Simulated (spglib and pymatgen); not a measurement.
This cell was written in a non-standard basis with a shifted origin.

```xyz
16
Lattice="-0.9574 -7.2991 6.8730 0.0000 7.2991 0.0000 -5.6360 0.0000 -6.8730" Properties=species:S:1:pos:R:3 pbc="T T T"
Cu    -0.6739     2.3748    -0.4911
Cu    -6.4397    -2.5287     0.1469
Cu    -1.1527     1.1208     2.9454
Cu    -5.9610    -1.2747    -3.2896
La    -4.9925     0.3109     1.2018
La    -2.1211    -0.4648    -1.5460
La    -2.5999    -3.3386     1.8905
La    -4.5138     3.1847    -2.2347
S     -1.5234    -2.8782     4.8041
S     -4.1729    -2.0772    -0.1651
S     -6.0690     0.7714    -1.7118
S     -3.6942     5.5728    -3.6016
S     -3.4195    -5.7267     3.2574
S     -1.0447    -0.9252     1.3676
S     -2.9408     1.9233    -0.1791
S     -5.5903     2.7243    -5.1483
```

Q: Reduce this cell to its standard setting and name the space group.

A: Monoclinic, point group 2/m, Pearson symbol mP16; the primitive cell holds 16 atoms. Sites, in one of the equivalent choices of origin:

Space group P2₁/c (No. 14); a = 6.593 Å, b = 7.299 Å, c = 6.939 Å, α = γ = 90.00°, β = 97.93°

```json
[
 {"atom": "La", "site": "4e", "symmetry": "1", "x": "0.1887", "y": "0.4469", "z": "0.3001"},
 {"atom": "Cu", "site": "4e", "symmetry": "1", "x": "0.5695", "y": "0.3359", "z": "0.0464"},
 {"atom": "S", "site": "4e", "symmetry": "1", "x": "0.9067", "y": "0.2740", "z": "0.0010"},
 {"atom": "S", "site": "4e", "symmetry": "1", "x": "0.4135", "y": "0.1162", "z": "0.2240"}
]
```

Coordinates from mp-4841 of the Materials Project (computed, not measured). (spglib and pymatgen; tolerance 0.01 Å.)
